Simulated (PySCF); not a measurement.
Gas-phase reaction: i-Si₄H₁₀ = 2 Si₂H₅

Method: PySCF energies plus ideal-gas RRHO corrections (1 bar). † marks an energy on the PBE0/def2-TZVP geometry and frequencies. MP2 freezes the core. Open shells (unrestricted): Si₂H₅ (multiplicity 2); the rest are closed-shell singlets. B3LYP is the form with VWN-RPA correlation. Si₂H₅: computed as isolated molecules; such fragments, hydroxides, amides, oligomers or adducts are transient or little studied in the gas. MP2 isn't extrapolated to the basis-set limit.

B3LYP/def2-TZVP† gives ΔH°(298 K) = 281 kJ.

Q: What do r2SCAN/def2-TZVP†, PBE/def2-TZVP†, MP2/def2-TZVPP† give?

A: r2SCAN/def2-TZVP†: 286 kJ; PBE/def2-TZVP†: 291 kJ; MP2/def2-TZVPP†: 311 kJ. For scale, ΔH°(298 K) is 281 kJ at this level, 315 kJ at ωB97M-V/def2-TZVP†, and runs from 215 to 338 kJ over the 17 levels computed.
